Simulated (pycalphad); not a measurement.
All values are pycalphad results on the COST 507 light-alloy database (1999) (1 atm), not direct measurements. These are 1990s assessments: newer ones move some temperatures and phases. Kinetics are ignored, which matters at the lower temperatures.

Q: How does the equilibrium phase assembly of Ni-3.649Cu (wt.%) change on cooling from 1627 °C to 227 °C?

A: 
```json
[
 {"T (°C)": "1445.0", "phases above": "liquid", "phases below": "fcc + liquid"},
 {"T (°C)": "1442.2", "phases above": "fcc + liquid", "phases below": "fcc"}
]
```
Changes were sought between steps of 25 K, so a narrower field can be missed.
